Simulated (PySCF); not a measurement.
Gas-phase reaction: 2 H2O + O2 + 4 SrF → 2 Sr(OH)2 + 2 SrF2

Energies from PySCF, thermal terms from the rigid-rotor harmonic-oscillator model, ideal gas at 1 bar. The comparison is the NASA 1993 polynomial table, which mixes measured and estimated data. † marks an energy on the PBE0/def2-TZVP geometry and frequencies. MP2 and CCSD(T) freeze the core. Open shells (unrestricted): O2 (multiplicity 3), SrF (multiplicity 2); the rest are closed-shell singlets. Sr: scalar-relativistic def2 core potential, no spin-orbit coupling. MP2 isn't extrapolated to the basis-set limit; its ΔH°(298 K) is -1011.2 kJ in def2-SVP and -1068.8 kJ in def2-TZVPP. CCSD(T) isn't extrapolated to the basis-set limit; its ΔH°(298 K) is -970.8 kJ in def2-SVP and -1019.7 kJ in def2-TZVPP. The harmonic model lacks anharmonicity and excited electronic states, which grow with temperature; levels with a mode under 35 cm⁻¹ are left out. Soft modes under 120 cm⁻¹ make the harmonic entropy rough for Sr(OH)2, SrF2. The table's entry may be an old estimate for SrF, Sr(OH)2, SrF2 (not checked at source).

log10 K (1 bar standard state):

| T (K) | table | CCSD(T)/def2-TZVPP† | M06-2X/def2-TZVP† | MP2/def2-SVP† |
|---|---|---|---|---|
| 600 | 74.5 | 70.1 | 73.2 | 69.4 |
| 1400 | 22.7 | 20.4 | 21.7 | 20.1 |
| 1800 | 14.2 | 12.3 | 13.4 | 12.1 |
| 2000 | 11.3 | 9.5 | 10.5 | 9.3 |
| 2500 | 6.0 | 4.5 | 5.3 | 4.4 |
Ten kJ in ΔG° is worth 0.87 decades in K at 600 K and 0.21 at 2500 K.
